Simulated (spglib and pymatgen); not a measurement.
# DyCuSeO in P4/nmm

Space group P4/nmm, origin choice 1 (No. 129); a = 3.8880 Å, b = 3.8880 Å, c = 8.7726 Å, α = 90.00°, β = 90.00°, γ = 90.00°

```
atom  site  symmetry       x       y       z
----  ----  --------  ------  ------  ------
Dy      2c       4mm  0.5000  0.0000  0.1285
Cu      2b      -4m2  0.5000  0.5000  0.5000
Se      2c       4mm  0.0000  0.5000  0.3168
O       2a      -4m2  0.0000  0.0000  0.0000
```

Decompose the zone-centre vibrations into irreducible representations and say which are IR or Raman active.

Point group 4/mmm, 8 atoms in the primitive cell, 24 modes. Γ = 2A1g + 2B1g + 4Eg + 4A2u + 4Eu. Acoustic: A2u + Eu. IR active: 3A2u + 3Eu. Raman active: 2A1g + 2B1g + 4Eg. Silent: none. (Labels as in phonopy's character tables, standard setting.)

Structure: Materials Project mp-9304, relaxed with DFT. (spglib and pymatgen; tolerance 0.01 Å.)
